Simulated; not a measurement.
Consider the optical edge of Sr2TaGaO6 (I4/m).

```xyz
10
Lattice="-2.7877 2.7877 3.9474 2.7877 -2.7877 3.9474 2.7877 2.7877 -3.9474" Properties=species:S:1:pos:R:3 pbc="T T T"
Sr    0.0000    2.7877    1.9737
Sr    2.7877    0.0000    1.9737
Ta    0.0000    0.0000    3.9474
Ga    0.0000    0.0000    0.0000
O     0.0000    0.0000    1.9729
O     0.0000    0.0000    5.9220
O     1.4892    1.2974    0.0000
O     1.4903   -1.2985    3.9475
O     1.2985    1.4903    3.9474
O     1.2974    4.0862    0.0000
```

The cell and positions come from the Crystallography Open Database and are kept as given unless a step says otherwise. Spin-orbit coupling is left out unless a run names it.

A Bethe-Salpeter run (LDA orbitals; 6×6×6 mesh, bands v10 to c7, scissors 2 eV, screening to 150 eV, broadening 0.15 eV) has a direct gap of 5.98 eV among its transition levels and RPA ε∞ of 4.39 and 4.41.

**Question.** How strongly is the lowest exciton bound, is it bright, and where is the triplet?

The lowest singlet lies at 5.234 eV, 0.746 eV below the direct gap of 5.980 eV; all 12 listed states are dark or nearly so. The lowest triplet lies 216 meV below the lowest singlet, which need not be its partner. Averaged over the axes and within the window, the tallest peak of ε₂ lies at 7.6 eV without the electron-hole interaction and at 6.3 eV with it (not always the same feature), and its height goes from 6.2 to 5.8; the share of the area under ε₂ that lies below the direct gap goes from 2 % (broadening alone) to 9 %. One cell of this mesh carries a screened Coulomb term of about 0.31 eV (Madelung constant of a cube times e² over ε∞ and the supercell's size, a rough estimate for this lattice), and the binding is 2.4 times that, so the term does not set it; only a second mesh can show it settled.

Limits: static screening, a rigid shift from a G0W0 run not at the basis limit; no spin-orbit coupling.

Run time: 2.9 min on 1 × NVIDIA H100 80GB HBM3 (shared by up to 3 runs) with 4 threads of AMD EPYC 7R13 (Zen 3), shared host (G0W0 and BSE, LDA, Sr2TaGaO6, 10 atoms, k-mesh 6×6×6, cutoff 420 eV, 199 empty bands, screening cutoff 150 eV, plasmon pole).

[Paths, hosts, dates, memory and timing lines, banners, echoed tables and standing remarks are left out of the program output.]

[Logs are printed without paths, hosts, clocks, repeated set-up lines and the standing remarks that a program may print on its own settings, such as how far it seeks lower states.]

[Runs of the session that timed out or met a known fault of the program may be left out.]

[Cells called generated may have been cut or substituted from an entry of the Crystallography Open Database or the Materials Project.]

[Hosts, paths, dates, database ids (printed as entryN), source tags and the programs' standing remarks are cut or masked in the printed files.]
